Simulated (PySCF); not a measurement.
AlF, SMILES [F][Al] (connectivity only; charge and spin as stated), neutral, multiplicity 1. Atoms are numbered in the order given.

```xyz
2

Al     0.0000     0.0000    -0.6813
F      0.0000     0.0000     0.9840
```
Charge 0, spin multiplicity 1.

Geometry: PBE0-D3(BJ)/def2-TZVPD.

Calculation: ωB97X/def2-TZVPD (PySCF).

Question: Estimate the frontier levels, gap, dipole moment and polarisability. (The exact figures need the calculation; the answer reports its results.)

Answer: 
- highest occupied level: -9.36 eV
- lowest empty level: 0.52 eV
- orbital gap: 9.88 eV
- dipole moment: 1.41 D
- quadrupole, principal values (traceless, Buckingham form, about the centre of nuclear charge): -5.30, 2.65, 2.65 D·Å
- mean static polarisability: 40.1 bohr³ (5.94 Å³)
- polarisability, principal values: 36.2, 42.0, 42.0 bohr³
